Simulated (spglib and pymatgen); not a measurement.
## NbHg3F6 structure problem

The cell below is in an arbitrary setting: basis, origin, orientation and order of atoms are not standard.

```xyz
10
Lattice="2.5633 4.4398 7.5163 0.0000 0.0000 7.5163 5.1266 0.0000 7.5163" Properties=species:S:1:pos:R:3 pbc="T T T"
F      2.9600     1.9132    10.6265
F      1.4056     1.9132     5.4123
F      5.7550     3.2593    18.1428
F      3.7372     3.2593    12.9286
F      3.9689     0.1657    12.9286
F      0.3967     0.1657     3.1102
Hg     2.1828     3.2593     8.0194
Hg     4.7461     1.7794    15.5357
Hg     2.1828     0.2995     8.0194
Nb     2.1828     3.2593    11.7776
```

Problem. Determine the space group and list the independent atoms.

Solution. Trigonal, point group -3m, Pearson symbol hP10; the primitive cell holds 10 atoms. Sites, in one of the equivalent choices of origin:

Space group P-31m (No. 162); a = b = 5.1266 Å, c = 7.5163 Å, α = β = 90.00°, γ = 120.00°

| atom | site | symmetry | x | y | z |
|---|---|---|---|---|---|
| Nb | 1a | -3.m | 0.0000 | 0.0000 | 0.0000 |
| Hg | 1b | -3.m | 0.0000 | 0.0000 | 0.5000 |
| Hg | 2d | 3.2 | 0.3333 | 0.6667 | 0.5000 |
| F | 6k | ..m | 0.3032 | 0.3032 | 0.8469 |

The structure is the DFT-relaxed one (GGA, GGA+U or r2SCAN) of Materials Project entry mp-28357. Analysis: spglib and pymatgen, 0.01 Å.
